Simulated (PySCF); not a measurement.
Gas-phase reaction: HCN + 6 H = NH3 + CH4

Energies from PySCF, thermal terms from the rigid-rotor harmonic-oscillator model, ideal gas at 1 bar. The comparison is the NASA 1993 polynomial table, which mixes measured and estimated data. † marks an energy on the PBE0/def2-TZVP geometry and frequencies. MP2 and CCSD(T) freeze the core. Open shells (unrestricted): H (multiplicity 2); the rest are closed-shell singlets. For this reaction the table lies outside the span of B3LYP, CCSD(T), M06-2X, MP2, PBE0, r2SCAN, ωB97M-V, ωB97X-V in their largest bases here; which side is off was not settled. MP2 isn't extrapolated to the basis-set limit. CCSD(T) isn't extrapolated to the basis-set limit.

```
level               ΔH°(298 K), kJ
------------------  --------------
table                      -1563.5
BLYP/def2-TZVP†            -1515.6
CCSD(T)/def2-SVP†                ?
M06-2X/def2-TZVP†          -1533.4
MP2/def2-SVP†                    ?
PBE0/def2-QZVP†                  ?
LDA/def2-TZVP†             -1684.9
ωB97M-V/def2-TZVP†               ?
```

Problem. What belongs in the gaps?

Solution. 
- CCSD(T)/def2-SVP†, ΔH°(298 K), kJ: -1465.8
- MP2/def2-SVP†, ΔH°(298 K), kJ: -1397.7
- PBE0/def2-QZVP†, ΔH°(298 K), kJ: -1541.1
- ωB97M-V/def2-TZVP†, ΔH°(298 K), kJ: -1547.1
